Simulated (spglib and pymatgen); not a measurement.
## Zn₂SiH₂O₅ in Pnn2

Space group Pnn2 (No. 34); a = 8.3830 Å, b = 10.7319 Å, c = 5.1986 Å, α = β = γ = 90.00°

```csv
atom,site,symmetry,x,y,z
Zn,4c,1,0.2386,0.1466,0.9987
Zn,4c,1,0.3310,0.3269,0.4906
Si,4c,1,0.0308,0.1462,0.5045
H,4c,1,0.6267,0.0372,0.1692
H,4c,1,0.0458,0.5622,0.0809
O,4c,1,0.2044,0.1849,0.6295
O,4c,1,0.3855,0.2734,0.1368
O,4c,1,0.0333,0.1674,0.1922
O,4c,1,0.6952,0.0273,0.0179
O,2a,..2,0.0000,0.0000,0.5869
O,2b,..2,0.5000,0.0000,0.4652
```

Task: Expand the sites to the full conventional cell.

Result: 40 atoms, in fractional coordinates:

| atom | x | y | z |
|---|---|---|---|
| Zn | 0.2386 | 0.1466 | 0.9987 |
| Zn | 0.2614 | 0.6466 | 0.4987 |
| Zn | 0.7386 | 0.3534 | 0.4987 |
| Zn | 0.7614 | 0.8534 | 0.9987 |
| Zn | 0.1690 | 0.8269 | 0.9906 |
| Zn | 0.3310 | 0.3269 | 0.4906 |
| Zn | 0.6690 | 0.6731 | 0.4906 |
| Zn | 0.8310 | 0.1731 | 0.9906 |
| Si | 0.0308 | 0.1462 | 0.5045 |
| Si | 0.4692 | 0.6462 | 0.0045 |
| Si | 0.5308 | 0.3538 | 0.0045 |
| Si | 0.9692 | 0.8538 | 0.5045 |
| H | 0.1267 | 0.4628 | 0.6692 |
| H | 0.3733 | 0.9628 | 0.1692 |
| H | 0.6267 | 0.0372 | 0.1692 |
| H | 0.8733 | 0.5372 | 0.6692 |
| H | 0.0458 | 0.5622 | 0.0809 |
| H | 0.4542 | 0.0622 | 0.5809 |
| H | 0.5458 | 0.9378 | 0.5809 |
| H | 0.9542 | 0.4378 | 0.0809 |
| O | 0.2044 | 0.1849 | 0.6295 |
| O | 0.2956 | 0.6849 | 0.1295 |
| O | 0.7044 | 0.3151 | 0.1295 |
| O | 0.7956 | 0.8151 | 0.6295 |
| O | 0.1145 | 0.7734 | 0.6368 |
| O | 0.3855 | 0.2734 | 0.1368 |
| O | 0.6145 | 0.7266 | 0.1368 |
| O | 0.8855 | 0.2266 | 0.6368 |
| O | 0.0333 | 0.1674 | 0.1922 |
| O | 0.4667 | 0.6674 | 0.6922 |
| O | 0.5333 | 0.3326 | 0.6922 |
| O | 0.9667 | 0.8326 | 0.1922 |
| O | 0.1952 | 0.4727 | 0.5179 |
| O | 0.3048 | 0.9727 | 0.0179 |
| O | 0.6952 | 0.0273 | 0.0179 |
| O | 0.8048 | 0.5273 | 0.5179 |
| O | 0.0000 | 0.0000 | 0.5869 |
| O | 0.5000 | 0.5000 | 0.0869 |
| O | 0.0000 | 0.5000 | 0.9652 |
| O | 0.5000 | 0.0000 | 0.4652 |

Structure: Materials Project mp-1203942, relaxed with DFT. Analysis: spglib and pymatgen, 0.01 Å.
